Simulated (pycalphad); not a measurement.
Source of the numbers: pycalphad with the COST 507 light-alloy database (1999); pressure 1 atm. These are 1990s assessments: newer ones move some temperatures and phases. Phase fractions are per mole of atoms. Kinetics are ignored, which matters at the lower temperatures.

Task: Give the equilibrium state of Mg-0.15Al-6.71Li (at.%) at 350 K.

Result: 
```
T = 350.00 K, P = 101325 Pa, N = 1 mol of atoms
G = -12626 J/mol, H = 791 J/mol, S = 38.34 J/(mol K)  (SER reference)
chemical potentials (J/mol): Mg -11748, Al -31452, Li -24395
phase             fraction      x(Mg)      x(Al)      x(Li)
HCP_A3              0.9970     0.9342   5.86e-05     0.0658
ALLI                0.0030     0.0229     0.4770     0.5001
```

Database names, with the compositions (at.%) that they take in these runs: ALLI: Li 50 Al 48 Mg 2. HCP_A3 is hcp.
